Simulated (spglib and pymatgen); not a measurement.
Input:

```
CELL_PARAMETERS angstrom
      3.74697     0.00000     0.00000
      0.00000     3.74697     0.00000
      0.00000     0.00000     3.74697
ATOMIC_POSITIONS crystal
  Tm 0.50000 0.50000 0.50000
  Mg 0.00000 0.00000 0.00000
```

Question: What is the symmetry of this crystal? Give space group, standard cell and sites.

Answer: Cubic, point group m-3m, Pearson symbol cP2, CsCl type structure; the primitive cell holds 2 atoms. Sites, in one of the equivalent choices of origin:

Space group Pm-3m (No. 221); a = 3.747 Å, b = 3.747 Å, c = 3.747 Å, α = 90.00°, β = 90.00°, γ = 90.00°

```csv
atom,site,symmetry,x,y,z
Tm,1b,m-3m,0.5000,0.5000,0.5000
Mg,1a,m-3m,0.0000,0.0000,0.0000
```

The structure is the DFT-relaxed one (GGA, GGA+U or r2SCAN) of Materials Project entry mp-1505. (spglib and pymatgen; tolerance 0.01 Å.)
